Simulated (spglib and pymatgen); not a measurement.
Space group P-31c (No. 163); a = b = 5.170 Å, c = 9.878 Å, α = β = 90.00°, γ = 120.00°

| atom | site | symmetry | x | y | z |
|---|---|---|---|---|---|
| Li | 2c | 3.2 | 0.3333 | 0.6667 | 0.2500 |
| Ca | 2b | -3.. | 0.0000 | 0.0000 | 0.0000 |
| Ga | 2d | 3.2 | 0.6667 | 0.3333 | 0.2500 |
| F | 12i | 1 | 0.3661 | 0.0191 | 0.1403 |

### Question
Generate every atomic position in the conventional cell.

### Answer
18 atoms, in fractional coordinates:

```
atom       x       y       z
----  ------  ------  ------
Li    0.3333  0.6667  0.2500
Li    0.6667  0.3333  0.7500
Ca    0.0000  0.0000  0.0000
Ca    0.0000  0.0000  0.5000
Ga    0.3333  0.6667  0.7500
Ga    0.6667  0.3333  0.2500
F     0.0191  0.3661  0.6403
F     0.0191  0.6530  0.8597
F     0.3470  0.3661  0.8597
F     0.3470  0.9809  0.6403
F     0.3661  0.0191  0.1403
F     0.3661  0.3470  0.3597
F     0.6339  0.6530  0.6403
F     0.6339  0.9809  0.8597
F     0.6530  0.0191  0.3597
F     0.6530  0.6339  0.1403
F     0.9809  0.3470  0.1403
F     0.9809  0.6339  0.3597
```

The structure is the DFT-relaxed one (GGA, GGA+U or r2SCAN) of Materials Project entry mp-12829. By spglib and pymatgen, symprec 0.01 Å.
